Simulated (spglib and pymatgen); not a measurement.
**Gd3Pd2 in P4/mbm**

Space group P4/mbm (No. 127); a = b = 7.806 Å, c = 4.022 Å, α = β = γ = 90.00°

| atom | site | symmetry | x | y | z |
|---|---|---|---|---|---|
| Gd | 4h | m.2m | 0.3352 | 0.1648 | 0.5000 |
| Gd | 2a | 4/m.. | 0.0000 | 0.0000 | 0.0000 |
| Pd | 4g | m.2m | 0.1318 | 0.3682 | 0.0000 |

Problem. Generate every atomic position in the conventional cell.

Solution. 10 atoms, in fractional coordinates:

```csv
atom,x,y,z
Gd,0.1648,0.6648,0.5000
Gd,0.3352,0.1648,0.5000
Gd,0.6648,0.8352,0.5000
Gd,0.8352,0.3352,0.5000
Gd,0.0000,0.0000,0.0000
Gd,0.5000,0.5000,0.0000
Pd,0.1318,0.3682,0.0000
Pd,0.3682,0.8682,0.0000
Pd,0.6318,0.1318,0.0000
Pd,0.8682,0.6318,0.0000
```

Structure: Materials Project mp-22077, relaxed with DFT. (spglib and pymatgen; tolerance 0.01 Å.)
